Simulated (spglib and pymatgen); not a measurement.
This cell was written in a non-standard basis with a shifted origin.

```cif
data_Bi4Ca2O18Ta4
_chemical_formula_sum 'Bi4 Ca2 O18 Ta4'
_space_group_name_H-M_alt 'P 1'
_space_group_IT_number 1
_cell_length_a 12.97169
_cell_length_b 5.55636
_cell_length_c 12.97169
_cell_angle_alpha 90.000
_cell_angle_beta 24.452
_cell_angle_gamma 90.000
loop_
_space_group_symop_operation_xyz
  'x, y, z'
loop_
_atom_site_label
_atom_site_type_symbol
_atom_site_fract_x
_atom_site_fract_y
_atom_site_fract_z
_atom_site_occupancy
Bi1 Bi 0.65601 0.21323 0.08117 1
Bi2 Bi 0.25761 0.21323 0.68277 1
Bi3 Bi 0.09161 0.71323 0.64557 1
Bi4 Bi 0.69321 0.71323 0.24717 1
Ca1 Ca 0.91921 0.75533 0.41957 1
Ca2 Ca 0.43001 0.25533 0.90877 1
O1 O 0.35331 0.80783 0.67827 1
O2 O 0.30771 0.10073 0.20287 1
O3 O 0.99591 0.30783 0.65007 1
O4 O 0.34681 0.82873 0.99197 1
O5 O 0.43691 0.98893 0.40087 1
O6 O 0.00241 0.32873 0.33637 1
O7 O 0.04151 0.60073 0.12547 1
O8 O 0.69981 0.52403 0.76137 1
O9 O 0.68871 0.30783 0.34287 1
O10 O 0.57741 0.52403 0.63897 1
O11 O 0.66051 0.80783 0.98547 1
O12 O 0.93791 0.98893 0.90187 1
O13 O 0.77181 0.02403 0.68937 1
O14 O 0.91231 0.48893 0.92747 1
O15 O 0.21331 0.60073 0.29727 1
O16 O 0.41131 0.48893 0.42647 1
O17 O 0.13591 0.10073 0.03107 1
O18 O 0.64941 0.02403 0.56697 1
Ta1 Ta 0.00781 0.29033 0.49317 1
Ta2 Ta 0.84561 0.29033 0.33097 1
Ta3 Ta 0.50361 0.79033 0.99737 1
Ta4 Ta 0.34141 0.79033 0.83517 1
```

Question: What is the symmetry of this crystal? Give space group, standard cell and sites.

Answer: Orthorhombic, point group mm2, Pearson symbol oS56; the primitive cell holds 28 atoms. Sites, in one of the equivalent choices of origin:

Space group Cmc2₁ (No. 36); a = 25.355 Å, b = 5.494 Å, c = 5.556 Å, α = β = γ = 90.00°

```
atom  site  symmetry       x       y       z
----  ----  --------  ------  ------  ------
Ca      4a       m..  0.0000  0.2446  0.0007
Ta      8b         1  0.0811  0.2521  0.4657
Bi      8b         1  0.1992  0.2178  0.0428
O       8b         1  0.1536  0.1677  0.4482
O       8b         1  0.0859  0.4528  0.1553
O       4a       m..  0.0000  0.3278  0.4273
O       8b         1  0.2495  0.4872  0.2671
O       8b         1  0.0612  0.0360  0.7320
```

The structure is the DFT-relaxed one (GGA, GGA+U or r2SCAN) of Materials Project entry mp-556697. By spglib and pymatgen, symprec 0.01 Å.
